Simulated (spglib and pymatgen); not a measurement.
Co(PtO2)3 in Cmmm

Space group Cmmm (No. 65); a = 7.057 Å, b = 9.931 Å, c = 3.195 Å, α = 90.00°, β = 90.00°, γ = 90.00°

```tsv
atom	site	symmetry	x	y	z
Co	2c	mmm	0.0000	0.5000	0.5000
Pt	2d	mmm	0.5000	0.5000	0.5000
Pt	4e	..2/m	0.2500	0.2500	0.0000
O	4i	m2m	0.0000	0.3537	0.0000
O	8q	..m	0.2147	0.1270	0.5000
```

In the conventional cell, repeated periodically, the Pt atom at (0.5000, 0.5000, 0.5000) of the first cell is removed; no atom relaxes.

**Question.** What space group results, and how do the sites split?

**Answer.** Orthorhombic, point group mmm (order 8, from 8), Pearson symbol oP19. (No energy is implied.) Sites in one of the equivalent settings:

Space group Pmmm (No. 47); a = 3.195 Å, b = 7.057 Å, c = 9.931 Å, α = β = γ = 90.00°

```csv
atom,site,symmetry,x,y,z
Co,1f,mmm,0.5000,0.5000,0.0000
Pt,1b,mmm,0.5000,0.0000,0.0000
Pt,4u,m..,0.0000,0.2500,0.2500
O,2r,mm2,0.0000,0.5000,0.1463
O,4v,m..,0.5000,0.2147,0.1270
Co,1d,mmm,0.5000,0.0000,0.5000
O,2q,mm2,0.0000,0.0000,0.3537
O,4v,m..,0.5000,0.2853,0.3730
```

Structure: Materials Project mp-19238, relaxed with DFT. By spglib and pymatgen, symprec 0.01 Å.
